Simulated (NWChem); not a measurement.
```
            SMILES   formula  geometry optimised at
-  ---------------  --------  ---------------------
A  C[S][Cu]<-[OH2]   CH5CuOS          PBE0/def2-SVP
B        FB1OC=CO1  C2H2BFO2          PBE0/def2-SVP
C     C=C[SiH](C)F   C3H7FSi    PBE-D3(BJ)/def2-SVP
D   [Zn]([SH])[SH]    ZnH2S2          PBE0/def2-SVP
```

Rank by dipole moment, lowest first, as NWChem gives it at M05-2X/def2-SVP. Flexible species stand in one conformer each, which need not be the lowest.

D (1.24 D), C (1.84 D), B (2.58 D), A (7.84 D)
